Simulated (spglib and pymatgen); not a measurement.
Space group P-62m (No. 189); a = b = 8.490 Å, c = 4.057 Å, α = β = 90.00°, γ = 120.00°

```tsv
atom	site	symmetry	x	y	z
Yb	3g	m2m	0.6194	0.6194	0.5000
Mg	2c	-6..	0.3333	0.6667	0.0000
Mg	1b	-62m	0.0000	0.0000	0.5000
Pb	3f	m2m	0.2869	0.2869	0.0000
```

Task: Decompose the zone-centre vibrations into irreducible representations and say which are IR or Raman active.

Result: Point group -6m2, 9 atoms in the primitive cell, 27 modes. Γ = 2A1' + 2A2' + 7E' + A1'' + 4A2'' + 2E''. Acoustic: E' + A2''. IR active: 6E' + 3A2''. Raman active: 2A1' + 6E' + 2E''. Silent: 2A2' + A1''. (Labels as in phonopy's character tables, standard setting.)

Task: Can this crystal be polar, piezoelectric or chiral, and how many independent tensor components has it?

Result: 
| Quantity | Result |
|---|---|
| Point group | -6m2 |
| Centre of inversion | no |
| Chiral (Sohncke) group | no |
| Spontaneous polarisation | forbidden |
| Dielectric tensor | 2 independent; non-zero ε11, ε22, ε33 |
| Piezoelectric tensor | 1 independent; non-zero d11, d12, d26 |
| Elastic tensor | 5 independent; non-zero C11, C12, C13, C22, C23, C33, C44, C55, C66 |

(Cartesian frame: a along x, b in the xy plane; Voigt indices.)

Coordinates from mp-1079319 of the Materials Project (computed, not measured). By spglib and pymatgen, symprec 0.01 Å.
